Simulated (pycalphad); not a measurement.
Computed with pycalphad from the COST 507 light-alloy database (1999), at 1 atm. The database dates from 1999; later assessments differ in places, in temperatures and in the compounds included. Amounts are mole fractions of atoms.

Problem. Give the equilibrium state of Mg-0.76Zn-0.61Cu (at.%) at 750 K.

Solution. 
```
T = 750.00 K, P = 101325 Pa, N = 1 mol of atoms
G = -31319 J/mol, H = 12562 J/mol, S = 58.51 J/(mol K)  (SER reference)
chemical potentials (J/mol): Mg -30860, Zn -67274, Cu -60675
phase             fraction      x(Mg)      x(Zn)      x(Cu)
HCP_A3              0.9518     0.9952     0.0045   0.000308
LIQUID              0.0482     0.8110     0.0686     0.1204
```

Problem. Give the equilibrium state of Mg-0.76Zn-0.61Cu (at.%) at 410 K.

Solution. hcp, fraction 0.980, with 0.06 Zn, <0.01 Cu at.%; LAVES_C15, fraction 0.020, with 35.7 Zn, 31.0 Cu at.%.

Database names, with the compositions (at.%) that they take in these runs: LAVES_C15: Zn 32-36 Mg 33 Cu 30-34. HCP_A3 is hcp.
